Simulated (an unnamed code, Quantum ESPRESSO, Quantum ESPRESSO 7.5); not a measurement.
## Band edges of 1T-CaClI, 1 layer under strain

How do the band edges of 1T-CaClI, 1 layer move against the vacuum when the sheet is stretched?

Program: Quantum ESPRESSO 7.5. Level of theory: plane-wave DFT, PBE, GBRV ultrasoft pseudopotentials (geometry by the unnamed code with PAW datasets; geometry under PBE). Results are calculated unless marked as measured.

## Step 1: The structure

The cell holds 3 atoms: 1 I, 1 Ca and 1 Cl. Cell: a = 4.156 Å, b = 4.156 Å, c = 18.198 Å, α = 90.0°, β = 90.0°, γ = 120.0°. It derives from CaClI. Vacuum lies along c.

Structure file:

```cif
data_structure
_symmetry_space_group_name_H-M 'P 1'
_symmetry_Int_Tables_number 1
_cell_length_a 4.1562
_cell_length_b 4.1562
_cell_length_c 18.1978
_cell_angle_alpha 90.000
_cell_angle_beta 90.000
_cell_angle_gamma 120.000
_cell_volume 272.24
loop_
_atom_site_label
_atom_site_type_symbol
_atom_site_fract_x
_atom_site_fract_y
_atom_site_fract_z
_atom_site_occupancy
I1 I 0.66667 0.33333 0.41214 1
Ca2 Ca 0.00000 0.00000 0.51842 1
Cl3 Cl 0.33333 0.66667 0.58786 1
```

This sheet is a model structure: its symmetry is held, and its stability is not tested here.

## Step 2: Geometry from the unnamed code

The geometry comes first, from a plane-wave PAW code, so that the later runs on this slab share one structure.

Contents of input.yaml:

```yaml
crystal:
  lattice:
    - [4.156226, 0.0, 0.0]
    - [-2.078113, 3.5993972999, 0.0]
    - [0.0, 0.0, 18.1977508458]
  atoms:
    - { symbol: I, position: [0.6666666667, 0.3333333333, 0.4121388442] }
    - { symbol: Ca, position: [0.0, 0.0, 0.518419926] }
    - { symbol: Cl, position: [0.3333333333, 0.6666666667, 0.5878611558] }
kpoints:
  mp_grid: { grid: [6, 6, 1] }
hamiltonian:
  xc: pbe
scf:
  occupations: { method: fermi_dirac, width: 0.05 }
  convergence: { dr2_threshold: 1.0e-08 }
efield:
  axis: 3
  dipole_correction: true
  ramp_position: 0.97
  ramp_width: 0.04
relax:
  f_tol: 0.01
  cell: { fix: [c, alpha, beta] }
output:
  write_potential: true
  write_density: true
  volumetric_format: npy
```

The run is started by

```console
dft run input.yaml --threads 4 --pin off --max-ram 8192MiB --backend cpu --events-out ev --progress --plain --runs-dir out
```

Numbers of over 12 decimals in the logs are rounded to 6 here.

The program printed:

```text
Warning: relax.cell: scf.convergence.dr2_threshold = 1e-8 eV is looser than the 3e-10 eV advised for a relaxation that steers and ends on the stress (1e-10 eV for each atom of the cell: 3). What an SCF threshold leaves in a stress goes as its square root, and in the free energy as the threshold itself, and one threshold admits the most on a small cell: [figures from the program's tests cut] Set scf.convergence.dr2_threshold to 3e-10 eV or tighter. The threshold is an SCF's pass mark: one that does not reach it within its budget of iterations ends unconverged, or closes short of it on a stop that the run arms, and scf.convergence.dr2_threshold's page says what that costs each kind of run
Engine: dft, aarch64-unknown-linux-gnu
Pseudopotentials: kind: paw
Pseudopotential: I, paw, valence charge 17, recommended cutoff 420 eV (normal), I.paw
Pseudopotential: Ca, paw, valence charge 10, recommended cutoff 420 eV (normal), Ca.paw
Pseudopotential: Cl, paw, valence charge 7, recommended cutoff 420 eV (normal), Cl.paw
Functional definition: PBE
  parameter kappa = 0.804
  parameter beta = 0.066725
  exchange = pbe_x(kappa = kappa, mu = beta*pi^2/3)
  correlation = pbe_c(beta = beta)
Crystal: 3 atoms, lattice volume = 272.237 Å³
Basis set: ecut = 420 eV, 5239 PW (Γ), exchange–correlation on 60×60×250 points (8 copies of the dense FFT grid, shifted against one another)
Bands: 21, of which v1, the nominal top of the filled ones, is band 17 counted from 1 (16 counted from 0)
Symmetry: 6 space group operations
Space group: P3m1 (ITA 156), of the structure as read, at distance tolerance 6.5e-5 Å
k-points: 7 of 36 (time reversal used)
Non-local potential: I, projectors of the file, l = 0: 2, l = 1: 2, l = 2: 2, l = 3: 2
Non-local potential: Ca, projectors of the file, l = 0: 3, l = 1: 2, l = 2: 2
Non-local potential: Cl, projectors of the file, l = 0: 2, l = 1: 2, l = 2: 2
PAW form: soft (Blöchl's): semilocal exchange-correlation on the pseudo side does not see the compensation charge
PAW one-centre angular grid: I, 590 points (default); XC on 64 Gauss nodes
PAW one-centre angular grid: Ca, 110 points (default); XC on 64 Gauss nodes
PAW one-centre angular grid: Cl, 110 points (default); XC on 64 Gauss nodes
Initial density: superposition of atomic densities (neutral atoms: chi_scale 0, normalization atom), corrected by the library's trained network
Initial wavefunctions: pseudopotential atomic-orbital guess
Functional: x = pbe(κ = 0.804, μ = 0.219515), c = pbe(β = 0.066725)
SCF iter   1: F=—  HF=-10415.210381 eV  |F-HF|=—  |Δ(HF+E_count)|=         —  Δρ=5.77e-4  dr2=4.46e-3  ethr=1.77e-3  p=0.068 e·Å  D=4.49e-2 V/Å  ΔV_dip=-0.82 eV  dr2_dipole=4.62e-8  V_vac-E_F(+/−)=3.80/4.61 eV  ⟨swp⟩=13.4  Hψ=1212  notcnv=0
efield: sawtooth ramp at fractional position 0.9700 (set: `efield.ramp_position`, or a place that a band, a saddle search or an elastic batch's reference lends), width 0.0400; the density the first Hamiltonian is built on has a dipole p = 0.068 e·Å; the dipole correction subtracts the counter field D = 4.49e-2 V/Å, which shifts the + side's vacuum level by -0.82 eV against the − side's; the planar-averaged density in the ramp window peaks in size at 1.5e-5 e/Å³
preconditioner: auto → Resta (q_TF=auto, 1.929 Å⁻¹)  ε∞=1.9  [insulator: Δε(μ)=3.585 eV  Ē_g=9.746 eV  σ=0.050 eV  W_gap=1.00  n_scr=40 (ndim 8)  ℏωp=9.0 eV  f_vac=0.641  D(μ)=0.00/eV (n_scr^D=0)  ε∞_Penn≈1.9  vacuum switching on, ρ_ref=6.9e-3 e/Å³]
SCF iter   2: F=—  HF=-10415.213778 eV  |F-HF|=—  |Δ(HF+E_count)|=   3.40e-3  Δρ=6.81e-4  dr2=4.61e-3  ethr=1.31e-5  p=0.065 e·Å  D=4.33e-2 V/Å  ΔV_dip=-0.79 eV  dr2_dipole=4.04e-4  V_vac-E_F(+/−)=3.89/4.68 eV  ⟨swp⟩=2.4  Hψ=353  notcnv=0
SCF iter   3: F=—  HF=-10415.212816 eV  |F-HF|=—  |Δ(HF+E_count)|=   9.62e-4  Δρ=3.22e-4  dr2=6.25e-4  ethr=1.31e-5  p=0.059 e·Å  D=3.94e-2 V/Å  ΔV_dip=-0.72 eV  dr2_dipole=1.12e-5  V_vac-E_F(+/−)=3.92/4.64 eV  ⟨swp⟩=2.0  Hψ=173  notcnv=0
SCF iter   4: F=—  HF=-10415.212906 eV  |F-HF|=—  |Δ(HF+E_count)|=   9.02e-5  Δρ=1.59e-4  dr2=1.31e-4  ethr=1.84e-6  p=0.059 e·Å  D=3.92e-2 V/Å  ΔV_dip=-0.71 eV  dr2_dipole=1.91e-5  V_vac-E_F(+/−)=3.92/4.64 eV  ⟨swp⟩=2.3  Hψ=235  notcnv=0
SCF iter   5: F=—  HF=-10415.212893 eV  |F-HF|=—  |Δ(HF+E_count)|=   1.31e-5  Δρ=6.45e-5  dr2=4.25e-5  ethr=3.85e-7  p=0.057 e·Å  D=3.76e-2 V/Å  ΔV_dip=-0.68 eV  dr2_dipole=3.21e-6  V_vac-E_F(+/−)=3.94/4.63 eV  ⟨swp⟩=2.0  Hψ=189  notcnv=0
SCF iter   6: F=—  HF=-10415.212875 eV  |F-HF|=—  |Δ(HF+E_count)|=   1.80e-5  Δρ=9.57e-6  dr2=7.73e-7  ethr=1.25e-7  p=0.057 e·Å  D=3.78e-2 V/Å  ΔV_dip=-0.69 eV  dr2_dipole=1.08e-8  V_vac-E_F(+/−)=3.95/4.63 eV  ⟨swp⟩=2.0  Hψ=189  notcnv=0
SCF iter   7: F=—  HF=-10415.212678 eV  |F-HF|=—  |Δ(HF+E_count)|=   1.97e-4  Δρ=4.90e-6  dr2=2.22e-7  ethr=2.27e-9  p=0.057 e·Å  D=3.78e-2 V/Å  ΔV_dip=-0.69 eV  dr2_dipole=1.02e-8  V_vac-E_F(+/−)=3.95/4.63 eV  ⟨swp⟩=2.4  Hψ=249  notcnv=0
SCF iter   8: F=-10415.212678 eV  HF=-10415.212678 eV  |F-HF|=3.09e-9  |Δ(HF+E_count)|=   2.56e-8  Δρ=8.54e-7  dr2=4.72e-9  ethr=2.94e-11  p=0.057 e·Å  D=3.78e-2 V/Å  ΔV_dip=-0.69 eV  dr2_dipole=6.24e-13  V_vac-E_F(+/−)=3.95/4.64 eV  ⟨swp⟩=7.6  Hψ=1017  notcnv=0
SCF 1 converged in 8 iterations: F = -10415.212678 eV  dr2 = 4.72e-9
  greatest PAW one-centre occupation: 0.999 electrons in one spin orbital (limit 2), on the I atom at site 0 (counted from 0), in its partial waves of l = 2
relax step   1: F+E_penalty+E_count = -10415.21267827 eV  Δ(F+E_penalty+E_count) = +0.000e0 eV  max|allowed force component| = 4.049e-1 eV/Å  Δτ_max = 0.0000 Å  P = +0.836 GPa  Ω = 272.237 Å³  fix = [c, alpha, beta]  reactions: c +0.411 GPa  (8 SCF iters, accepted)
Crystal: 3 atoms, lattice volume = 283.337 Å³
Basis set: ecut = 420 eV, 5551 PW (Γ), exchange–correlation on 60×60×250 points (8 copies of the dense FFT grid, shifted against one another)
Initial density: handed on by an earlier stage of this run
Initial wavefunctions: those handed on with the density
iter 1 solved again at ethr=1.40e-4 eV; its pass at ethr=3.10e-3 eV (dr2=4.75e-2 eV) is discarded
SCF iter   1: F=—  HF=-10415.280996 eV  |F-HF|=—  |Δ(HF+E_count)|=         —  Δρ=1.89e-3  dr2=4.92e-2  ethr=1.40e-4  p=0.059 e·Å  D=3.78e-2 V/Å  ΔV_dip=-0.69 eV  dr2_dipole=4.30e-3  V_vac-E_F(+/−)=3.93/4.61 eV  ⟨swp⟩=2.3  Hψ=1058  notcnv=0
[...]
relax step   4: F+E_penalty+E_count = -10415.28057449 eV  Δ(F+E_penalty+E_count) = +1.796e-4 eV  max|allowed force component| = 1.205e-1 eV/Å  Δτ_max = 0.0194 Å  P = -0.077 GPa  Ω = 294.954 Å³  energy of the carried Pulay correction = -4.401e-4 eV  fix = [c, alpha, beta]  (7 SCF iters, rejected (line search))
[...]
relax step   5: F+E_penalty+E_count = -10415.28208918 eV  Δ(F+E_penalty+E_count) = -1.335e-3 eV  max|allowed force component| = 8.092e-3 eV/Å  Δτ_max = 0.0115 Å  P = +0.030 GPa  Ω = 292.922 Å³  energy of the carried Pulay correction = -4.022e-4 eV  fix = [c, alpha, beta]  reactions: c -0.007 GPa  (6 SCF iters, accepted)
[...]
relax step   6: F+E_penalty+E_count = -10415.28239934 eV  Δ(F+E_penalty+E_count) = -3.102e-4 eV  max|allowed force component| = 2.307e-3 eV/Å  Δτ_max = 0.0090 Å  P = +0.004 GPa  Ω = 294.849 Å³  energy of the carried Pulay correction = -4.381e-4 eV  fix = [c, alpha, beta]  reactions: c +0.004 GPa  (6 SCF iters, accepted)
Initial wavefunctions: pseudopotential atomic-orbital guess (no wavefunctions were taken with the density)
iter 1 solved again at ethr=7.64e-6 eV; its pass at ethr=3.10e-3 eV (dr2=2.60e-3 eV) is discarded
SCF iter   1: F=—  HF=-10415.264161 eV  |F-HF|=—  |Δ(HF+E_count)|=         —  Δρ=4.37e-4  dr2=1.79e-5  ethr=7.64e-6  p=0.042 e·Å  D=2.56e-2 V/Å  ΔV_dip=-0.47 eV  dr2_dipole=6.58e-7  V_vac-E_F(+/−)=4.25/4.72 eV  ⟨swp⟩=3.0  Hψ=1624  notcnv=0
efield: sawtooth ramp at fractional position 0.9700 (set: `efield.ramp_position`, or a place that a band, a saddle search or an elastic batch's reference lends), width 0.0400; the density the first Hamiltonian is built on has a dipole p = 0.042 e·Å; the dipole correction subtracts the counter field D = 2.56e-2 V/Å, which shifts the + side's vacuum level by -0.47 eV against the − side's; the planar-averaged density in the ramp window peaks in size at 5.9e-6 e/Å³
eigensolver tolerance schedule: the retry pair's looser diagonalisation over-reported the residual by 143.92 of it (diagonalisation noise at 0.55 of the residual, at the tolerance the schedule requests for it); recorded, not acted on — ethr = c·dr2/N_el stays at c = 1.0e-1
preconditioner: auto → Resta (q_TF=auto, 1.903 Å⁻¹)  ε∞=1.8  [insulator: Δε(μ)=4.001 eV  Ē_g=9.511 eV  σ=0.050 eV  W_gap=1.00  n_scr=40 (ndim 8)  ℏωp=8.7 eV  f_vac=0.644  D(μ)=0.00/eV (n_scr^D=0)  ε∞_Penn≈1.8  vacuum switching on, ρ_ref=6.6e-3 e/Å³]
SCF iter   2: F=—  HF=-10415.276592 eV  |F-HF|=—  |Δ(HF+E_count)|=   1.24e-2  Δρ=2.19e-4  dr2=5.30e-6  ethr=5.27e-8  p=0.042 e·Å  D=2.59e-2 V/Å  ΔV_dip=-0.47 eV  dr2_dipole=3.73e-7  V_vac-E_F(+/−)=4.25/4.73 eV  ⟨swp⟩=3.0  Hψ=225  notcnv=0
SCF iter   3: F=—  HF=-10415.281388 eV  |F-HF|=—  |Δ(HF+E_count)|=   4.80e-3  Δρ=9.33e-5  dr2=1.28e-6  ethr=1.56e-8  p=0.042 e·Å  D=2.57e-2 V/Å  ΔV_dip=-0.47 eV  dr2_dipole=2.16e-8  V_vac-E_F(+/−)=4.25/4.72 eV  ⟨swp⟩=3.1  Hψ=228  notcnv=0
SCF iter   4: F=—  HF=-10415.282691 eV  |F-HF|=—  |Δ(HF+E_count)|=   1.30e-3  Δρ=2.25e-5  dr2=1.67e-7  ethr=3.77e-9  p=0.042 e·Å  D=2.57e-2 V/Å  ΔV_dip=-0.47 eV  dr2_dipole=3.13e-8  V_vac-E_F(+/−)=4.25/4.72 eV  ⟨swp⟩=3.4  Hψ=311  notcnv=0
SCF iter   5: F=—  HF=-10415.282799 eV  |F-HF|=—  |Δ(HF+E_count)|=   1.08e-4  Δρ=5.37e-6  dr2=3.38e-8  ethr=4.92e-10  p=0.042 e·Å  D=2.56e-2 V/Å  ΔV_dip=-0.47 eV  dr2_dipole=1.71e-10  V_vac-E_F(+/−)=4.25/4.72 eV  ⟨swp⟩=3.4  Hψ=305  notcnv=0
SCF iter   6: F=-10415.282810 eV  HF=-10415.282810 eV  |F-HF|=5.29e-7  |Δ(HF+E_count)|=   1.01e-5  Δρ=8.88e-7  dr2=1.87e-9  ethr=2.94e-11  p=0.042 e·Å  D=2.56e-2 V/Å  ΔV_dip=-0.47 eV  dr2_dipole=2.34e-10  V_vac-E_F(+/−)=4.25/4.72 eV  ⟨swp⟩=11.9  Hψ=1108  notcnv=0
SCF 7 converged in 6 iterations: F = -10415.282810 eV  dr2 = 1.87e-9
relax step   7: F+E_penalty+E_count = -10415.28281010 eV  Δ(F+E_penalty+E_count) = -4.108e-4 eV  max|allowed force component| = 2.347e-3 eV/Å  Δτ_max = 0.0000 Å  P = +0.004 GPa  Ω = 294.849 Å³  fix = [c, alpha, beta]  reactions: c +0.003 GPa  stress off target by 4.44e-3 GPa on what of the cell is left free  SCF on the basis re-selected at this cell (its energy is not comparable with the rows above)  (6 SCF iters)
basis re-selected at this cell: Δ(F+E_penalty+E_count) = -4.108e-4 eV, ΔP = -0.000 GPa vs the last step (what re-selecting the basis moved, of the pressure what is left beyond the Pulay correction that the steps carried, after the strain that the cell walked since its last selection, with what the two solves' SCF thresholds leave and, on support functions, any second-order correction that the steps lacked; it is no m [...]
WARN: The output density's exchange-correlation potential varies sharply where the density is thin. Do not read a vacuum level from v_tot or v_xc, or from such a field of the output density. On a cell that repeats whose density bears no net charge and no dipole along the vacuum's axis use v_es (v_loc + v_h of the components); under efield.dipole_correction with no amplitude use v_es + v_field, which holds any externa [...]
SCF converged after 6 iterations
Free energy (F): -10415.282810 eV
Harris-Foulkes:  -10415.282810 eV  (|F-HF|=5.29e-7)
Internal energy: -10415.282810 eV  (E = F + TS)
E sigma→0 (E₀):  -10415.282810 eV
Fermi energy:    -0.965438 eV
Dipole field:    D = 0.025629 V/Å  (p = 0.041761 e·Å, saw-weighted, corrected)
Work function:   Φ+ = 4.2541 eV   Φ− = 4.7205 eV
Levels:          The Fermi level and band energies are counted from a zero that moves with the ramp; work functions are not
--- Per-component energies (eV) ---
  E_band       = -806.856773
  E_kinetic    = 627.431339
  E_local      = -13691.038246  (includes V_loc(G=0)·N_el)
  E_nonlocal   = 1.473868
  E_hartree    = 6578.186804
  E_xc         = -372.870794
  E_vxc        = -422.318359  (∫ρ·V_xc dr)
  E_paw        = -6334.443079  (= ΣΔE_a)
  E_vpaw       = -478.938540  (= ΣTr[D̂ρ^β])
  E_aug_tail   = 0.000075  (compensation charges beyond the density's cutoff)
  E_efield     = 0.000535  (sawtooth field / dipole correction)
  E_vefield    = 0.160540  (∫n·V_field dr)
  E_ewald      = 2775.976687
  E_smearing   = -0.000000  (= −TS)
  E_closure    = -0.000000  (closes the sum)
  Σ components = -10415.282810   (vs F -10415.282810, Δ=0.00e0)
--- Forces (eV/Å), atoms counted from 1 ---
  atom   1  I      0.00000000     0.00000000    -0.00182534
  atom   2  Ca     0.00000000    -0.00000000    -0.00052972
  atom   3  Cl     0.00000000    -0.00000000     0.00234273
  max |Σ_I F_I| component: 1.23e-5 eV/Å
--- Stress (GPa, compression-positive) ---
        0.004436       0.000000       0.000000
        0.000000       0.004436       0.000000
        0.000000       0.000000       0.003484
  P = ⅓ Tr σ = 0.0041 GPa (0.041 kbar)
--- Band table (eV; the first three rows and the last of 7) ---
  k-point 0: bands = [... 13 lower, -5.3669, -3.8806, -2.9554, -2.9554, 1.4064, 1.7194, 1.7194, 1.9226]
  k-point 1: bands = [... 13 lower, -5.3738, -3.8418, -3.5144, -3.0996, 1.4503, 1.8857, 1.9746, 2.1817]
  k-point 2: bands = [... 13 lower, -5.3905, -4.3737, -3.7561, -3.3500, 1.1713, 2.2528, 2.4451, 2.6932]
  k-point 6: bands = [... 13 lower, -5.3447, -4.2962, -4.2565, -3.8068, 1.8682, 1.9928, 2.3505, 2.8770]
--- Relaxed structure (6 steps of the walk, 5 accepted, 1 SCFs on fresh bases) ---
  F+E_penalty+E_count = -10415.28281010 eV   max|allowed force component| = 2.347e-3 eV/Å   (the final SCF, on the basis selected at the relaxed cell)
  cell:  # Å, volume = 294.8489 Å³
    - [4.325393, 0.0, 0]
    - [-2.162696, 3.745900, 0]
    - [0, 0, 18.1977508458]
  atoms:
    - { symbol: I, position: [0.666667, 0.333333, 0.413802] }
    - { symbol: Ca, position: [-8.93598304356542e-19, 0, 0.517041] }
    - { symbol: Cl, position: [0.333333, 0.666667, 0.587577] }
```

Run time: 8.2 s. Hardware: 4 threads of Arm Neoverse V2, shared host; peak memory 0.55 GiB.

Relaxation path:

| step | energy less that of the first step (eV) | largest force component (eV/Å) | pressure (GPa) | volume (Å³) |
| --- | --- | --- | --- | --- |
| 1 | 0.0000 | 0.4049 | 0.84 | 272.24 |
| 2 | -0.0521 | 0.2041 | 0.09 | 283.34 |
| 3 | -0.0681 | 0.0711 | 0.06 | 290.99 |
| 4 | -0.0679 | 0.1205 | -0.08 | 294.95 |
| 5 | -0.0694 | 0.0081 | 0.03 | 292.92 |
| 6 | -0.0697 | 0.0023 | 0.00 | 294.85 |
| 7* | -0.0701 | 0.0023 | 0.00 | 294.85 |

Relaxation steps marked * repeat the geometry before them on a plane-wave basis chosen anew for their cell, so energy and pressure can jump there. Relaxation step 4 was tried and not accepted.

Forces are held to the 6 operations that the run works with; a distortion that breaks them can't arise in this run.

| cell as run | before | after | change |
| --- | --- | --- | --- |
| a (Å) | 4.156 | 4.325 | +4.1 % |
| b (Å) | 4.156 | 4.325 | +4.1 % |

The atoms that moved most (Å, along periodic axes as changes of fractional coordinates times the final cell, across vacuum about the mean position):

| atom | dx | dy | dz | length |
| --- | --- | --- | --- | --- |
| I1 | 0.000 | 0.000 | 0.030 | 0.030 |
| Ca2 | 0.000 | 0.000 | -0.025 | 0.025 |
| Cl3 | 0.000 | 0.000 | -0.005 | 0.005 |

The relaxed structure:

```cif
data_structure
_symmetry_space_group_name_H-M 'P 1'
_symmetry_Int_Tables_number 1
_cell_length_a 4.3254
_cell_length_b 4.3254
_cell_length_c 18.1978
_cell_angle_alpha 90.000
_cell_angle_beta 90.000
_cell_angle_gamma 120.000
_cell_volume 294.85
loop_
_atom_site_label
_atom_site_type_symbol
_atom_site_fract_x
_atom_site_fract_y
_atom_site_fract_z
_atom_site_occupancy
I1 I 0.66667 0.33333 0.41380 1
Ca2 Ca 0.00000 0.00000 0.51704 1
Cl3 Cl 0.33333 0.66667 0.58758 1
```

Read from the output:

| Item | Value |
| --- | --- |
| free energy | -10415.2828 eV |
| Fermi energy | -0.9654 eV |
| gap by band count | 4.000 eV |
| symmetry operations | 6 |
| dipole along the normal | 0.04176 e·Å |
| vacuum level at the upper face over a Fermi level inside the gap | 4.254 eV |
| vacuum level at the lower face over a Fermi level inside the gap | 4.720 eV |

(Continued in part 2 of 2.)

[Logs are printed without paths, hosts, clocks, repeated set-up lines and the standing remarks that a program may print on its own settings, such as how far it seeks lower states.]

[Hosts, paths, dates, database ids (printed as entryN), source tags and the programs' standing remarks are cut or masked in the printed files.]

[Maps of the electrostatic potential energy from the unnamed code leave out the sawtooth potential of an applied field or a dipole correction, so their vacuum need not be flat; planar profiles and work functions include it.]
